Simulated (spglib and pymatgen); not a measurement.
Space group P2₁/c (No. 14); a = 8.1279 Å, b = 11.9811 Å, c = 8.6592 Å, α = γ = 90.00°, β = 108.65°

| atom | site | symmetry | x | y | z |
|---|---|---|---|---|---|
| Y | 4e | 1 | 0.6021 | 0.4761 | 0.3623 |
| Y | 4e | 1 | 0.1618 | 0.5878 | 0.2054 |
| Y | 4e | 1 | 0.2340 | 0.2907 | 0.3473 |
| Te | 4e | 1 | 0.2222 | 0.0210 | 0.4126 |
| Te | 4e | 1 | 0.5081 | 0.2334 | 0.1883 |
| Te | 4e | 1 | 0.9539 | 0.1936 | 0.0181 |
| N | 4e | 1 | 0.3269 | 0.4652 | 0.3769 |

Problem. Expand the sites to the full conventional cell.

Solution. 28 atoms, in fractional coordinates:

```tsv
atom	x	y	z
Y	0.3979	0.5239	0.6377
Y	0.3979	0.9761	0.1377
Y	0.6021	0.0239	0.8623
Y	0.6021	0.4761	0.3623
Y	0.1618	0.5878	0.2054
Y	0.1618	0.9122	0.7054
Y	0.8382	0.0878	0.2946
Y	0.8382	0.4122	0.7946
Y	0.2340	0.2093	0.8473
Y	0.2340	0.2907	0.3473
Y	0.7660	0.7093	0.6527
Y	0.7660	0.7907	0.1527
Te	0.2222	0.0210	0.4126
Te	0.2222	0.4790	0.9126
Te	0.7778	0.5210	0.0874
Te	0.7778	0.9790	0.5874
Te	0.4919	0.7334	0.3117
Te	0.4919	0.7666	0.8117
Te	0.5081	0.2334	0.1883
Te	0.5081	0.2666	0.6883
Te	0.0461	0.6936	0.4819
Te	0.0461	0.8064	0.9819
Te	0.9539	0.1936	0.0181
Te	0.9539	0.3064	0.5181
N	0.3269	0.0348	0.8769
N	0.3269	0.4652	0.3769
N	0.6731	0.5348	0.6231
N	0.6731	0.9652	0.1231
```

The structure is the DFT-relaxed one (GGA, GGA+U or r2SCAN) of Materials Project entry mp-1193658. Worked out with spglib and pymatgen to 0.01 Å.
